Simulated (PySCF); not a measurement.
Gas-phase reaction: GaBr₃ = GaBr + Br₂

Energies from PySCF, thermal terms from the rigid-rotor harmonic-oscillator model, ideal gas at 1 bar. † marks an energy on the PBE0/def2-TZVP geometry and frequencies; other levels use their own. MP2 freezes the core. All species are closed-shell singlets. Br, Ga: all electrons, no relativistic terms. MP2 isn't extrapolated to the basis-set limit; its ΔH°(298 K) is 380.0 kJ in def2-SVP and 370.4 kJ in def2-TZVPP. The harmonic model lacks anharmonicity and excited electronic states, which grow with temperature; levels with a mode under 35 cm⁻¹ are left out. Soft modes under 120 cm⁻¹ make the harmonic entropy rough for GaBr₃.

ΔH° and ΔS° at 298 K: HF/def2-TZVP† 338 kJ, 136 J/K; MP2/def2-SVP† 380 kJ, 136 J/K; PBE/def2-SVP 302 kJ, 135 J/K; PBE0/def2-QZVP† 315 kJ, 136 J/K; r2SCAN/def2-TZVP† 338 kJ, 136 J/K.

Problem. With the heat capacities included, give log10 K (1 bar) at 500, 800, 1400, 1600, 2000 K from HF/def2-TZVP†, MP2/def2-SVP†, PBE/def2-SVP, PBE0/def2-QZVP†, r2SCAN/def2-TZVP†.

Solution. 
| T (K) | HF/def2-TZVP† | MP2/def2-SVP† | PBE/def2-SVP | PBE0/def2-QZVP† | r2SCAN/def2-TZVP† |
|---|---|---|---|---|---|
| 500 | -28.2 | -32.6 | -24.5 | -25.8 | -28.2 |
| 800 | -15.0 | -17.8 | -12.7 | -13.6 | -15.1 |
| 1400 | -5.8 | -7.3 | -4.5 | -4.9 | -5.8 |
| 1600 | -4.2 | -5.6 | -3.1 | -3.5 | -4.2 |
| 2000 | -2.1 | -3.2 | -1.2 | -1.5 | -2.1 |
